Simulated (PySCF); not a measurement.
Gas-phase reaction: Hg + Br₂ ⇌ HgBr₂

Computed with PySCF and rigid-rotor harmonic-oscillator thermochemistry at 1 bar. The comparison is the NASA 1993 polynomial table, which mixes measured and estimated data. S°(298 K) at PBE0/def2-TZVP differs from the NASA 1993 table for HgBr₂ (-8 J/mol/K); whether the harmonic model or the table's entry is off was not settled. † marks an energy on the PBE0/def2-TZVP geometry and frequencies; other levels use their own. MP2 and CCSD(T) freeze the core. All species are closed-shell singlets. Hg: scalar-relativistic def2 core potential, no spin-orbit coupling. Br: all electrons, no relativistic terms. MP2 isn't extrapolated to the basis-set limit; its ΔH°(298 K) is -149.7 kJ in def2-SVP and -165.5 kJ in def2-TZVPP. CCSD(T) isn't extrapolated to the basis-set limit; its ΔH°(298 K) is -149.3 kJ in def2-SVP and -164.5 kJ in def2-TZVPP. The harmonic model lacks anharmonicity and excited electronic states, which grow with temperature; levels with a mode under 35 cm⁻¹ are left out. Soft modes under 120 cm⁻¹ make the harmonic entropy rough for HgBr₂. The table's entry may be an old estimate for HgBr₂ (not checked at source).

| level | ΔH°(298 K), kJ | minus table | ΔG°(1400 K), kJ |
|---|---|---|---|
| table | -177.7 | - | -41.3 |
| BLYP/def2-TZVP† | -124.9 | 52.8 | 21.4 |
| CCSD(T)/def2-SVP† | -149.3 | 28.4 | -2.9 |
| M06-2X/def2-TZVP† | -173.9 | 3.8 | -27.5 |
| MP2/def2-TZVPP† | -165.5 | 12.2 | -19.2 |
| PBE/def2-SVP | -140.2 | 37.5 | 5.3 |
| PBE/def2-TZVP† | -155.0 | 22.7 | -8.7 |
| PBE0/def2-QZVP† | -180.3 | -2.6 | -33.9 |
| PBE0/def2-TZVP | -177.5 | 0.2 | -31.2 |
| ωB97M-V/def2-TZVP† | -193.2 | -15.5 | -46.8 |
| ωB97X-V/def2-TZVP† | -198.5 | -20.8 | -52.1 |
